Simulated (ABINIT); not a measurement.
A self-consistent single point of RuSi (P2_13, 8 atoms in the cell) with ABINIT.

Method of the run: PBE, norm-conserving pseudopotentials (PseudoDojo nc-sr-05 PBE standard) (plane waves; ABINIT).

```xyz
8
Lattice="4.7320 0.0000 0.0000 0.0000 4.7320 0.0000 0.0000 0.0000 4.7320" Properties=species:S:1:pos:R:3 pbc="T T T"
Si     0.7666     1.5994     3.1326
Si     3.1326     0.7666     1.5994
Si     3.9654     3.9654     3.9654
Si     1.5994     3.1326     0.7666
Ru     4.1263     2.9717     1.7603
Ru     1.7603     4.1263     2.9717
Ru     0.6057     0.6057     0.6057
Ru     2.9717     1.7603     4.1263
```

Reference input (self-consistent single point, DFT, PBE, plane waves, norm-conserving pseudopotentials (PseudoDojo nc-sr-05 PBE standard)): pseudos = [Si.upf, Ru.upf]; ecut = 42 Ha; occopt = 7; tsmear = 0.00183747 Ha; ngkpt = 3 3 3; nshiftk = 1; shiftk = 0 0 0; potentials = PseudoDojo nc-sr-05 PBE standard; nband = 51; kptopt = 1; nstep = 50; tolvrs = 1e-10. This run's input differs from it in these lines:

```diff
@@ -26,3 +26,3 @@
 kptopt 1
-ngkpt 3 3 3
+ngkpt 5 5 5
 nshiftk 1
```

Output, abridged:

```
--- !BeginCycle
solver: {iscf: 7, nstep: 50, nline: 4, wfoptalg: 0, }
tolerances: {tolvrs: 1.00E-10, }
...

     iter   Etot(hartree)      deltaE(h)  residm     vres2
 ETOT  1  -420.55550543643    -4.206E+02 1.086E-01 1.877E+03
 ETOT  2  -419.57775712692     9.777E-01 2.797E-02 8.765E+03
 ETOT  3  -421.42311296040    -1.845E+00 1.722E-02 7.254E+01
 ETOT  4  -421.43666217743    -1.355E-02 7.148E-03 2.301E+00
 ETOT  5  -421.43717751144    -5.153E-04 3.293E-03 4.890E-02
   [... 2 lines left out ...]
 ETOT  8  -421.43718735748    -3.372E-08 9.446E-04 4.161E-07
 ETOT  9  -421.43718735780    -3.208E-10 4.602E-04 1.030E-08
 ETOT 10  -421.43718735781    -8.470E-12 7.428E-04 6.020E-10
 ETOT 11  -421.43718735781    -5.855E-12 4.955E-04 3.509E-11
 At SCF step   11       vres2   =  3.51E-11 < tolvrs=  1.00E-10 =>converged.

 Cartesian components of stress tensor (hartree/bohr^3)
  sigma(1 1)= -3.82715738E-05  sigma(3 2)=  0.00000000E+00
  sigma(2 2)= -3.82715738E-05  sigma(3 1)=  0.00000000E+00
  sigma(3 3)= -3.82715738E-05  sigma(2 1)=  0.00000000E+00

 ----iterations are completed or convergence reached----

 reduced coordinates (array xred) for    8 atoms
       0.161999998197      0.337999997428      0.661999998197
       0.661999998197      0.161999998197      0.337999997428
       0.837999997428      0.837999997428      0.837999997428
       0.337999997428      0.661999998197      0.161999998197
       0.871999997281      0.627999998344      0.371999997281
       0.371999997281      0.871999997281      0.627999998344
   [... lines left out ...]
 Fermi (or HOMO) energy (eV) =  13.55585   Average Vxc (eV)= -12.98326
   [... lines left out ...]
total_energy        : -4.21437187357813E+02
total_energy_eV     : -1.14678890780722E+04
band_energy         : -2.69167983752268E+01
...

-Cartesian components of stress tensor (GPa)         [Pressure=  1.1260E+00 GPa]
- sigma(1 1)= -1.12598839E+00  sigma(3 2)=  0.00000000E+00
- sigma(2 2)= -1.12598839E+00  sigma(3 1)=  0.00000000E+00
- sigma(3 3)= -1.12598839E+00  sigma(2 1)=  0.00000000E+00

 Calculation completed.
```

The run converged in 11 iterations. Against the reference run the free energy rises by 5.9 meV/atom, the pressure hardly changes (1.06 to 1.13 GPa), the largest force goes from 0.181 to 0.142 eV/Å and the gap on the mesh goes from 0.411 to 0.251 eV.

The starting cell has typed, rounded lattice constants, without a prior relaxation at this level. Its lattice was rescaled by a random factor within 2.5 % of one. Spin polarisation is off.

Cost on one core of a shared machine: roughly 6 min.
